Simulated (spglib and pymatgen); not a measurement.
The cell below is in an arbitrary setting: basis, origin, orientation and order of atoms are not standard.

```xyz
20
Lattice="4.5093 6.0380 0.0000 4.5093 6.0380 -5.6072 -4.5093 6.0380 -5.6072" Properties=species:S:1:pos:R:3 pbc="T T T"
Bi     2.3161     8.9864    -2.8608
Bi     2.3161    11.1497    -5.6644
Ca     5.0425     8.7770    -5.5780
Ca    -0.4103    11.3590    -8.3816
Ca     0.5332     5.3210    -2.7744
Ca    -0.4103     8.7770    -5.5780
O      0.9089     7.0288    -4.6407
O      2.3161     6.2504    -1.4657
O      2.3161    13.8856    -9.8765
O      6.8254    10.7084    -4.5846
O      0.9319    10.1261    -4.1993
O      3.7003    10.1261    -4.1993
O      3.7233    13.1072    -7.4443
O      0.9089    13.1072    -7.4443
O      3.7003    10.0099    -7.0029
O      2.3161     3.3896    -1.7810
O      0.9319    10.0099    -7.0029
O      3.7233     7.0288    -4.6407
V      2.3161     6.2537    -5.3191
V      2.3161    13.8823    -8.1227
```

Reduce this cell to its standard setting and name the space group.

Orthorhombic, point group mm2, Pearson symbol oS40; the primitive cell holds 20 atoms. Sites, in one of the equivalent choices of origin:

Space group Cmc2₁ (No. 36); a = 9.0186 Å, b = 12.0760 Å, c = 5.6072 Å, α = 90.00°, β = 90.00°, γ = 90.00°

```tsv
atom	site	symmetry	x	y	z
Ca	8b	1	0.1977	0.1069	0.2415
V	4a	m..	0.0000	0.1841	0.6954
Bi	4a	m..	0.0000	0.4104	0.2570
O	8b	1	0.3465	0.0048	0.4957
O	4a	m..	0.0000	0.1839	0.0081
O	8b	1	0.3440	0.2517	0.0744
O	4a	m..	0.0000	0.0530	0.5644
```

The structure is the DFT-relaxed one (GGA, GGA+U or r2SCAN) of Materials Project entry mp-554381. (spglib and pymatgen; tolerance 0.01 Å.)
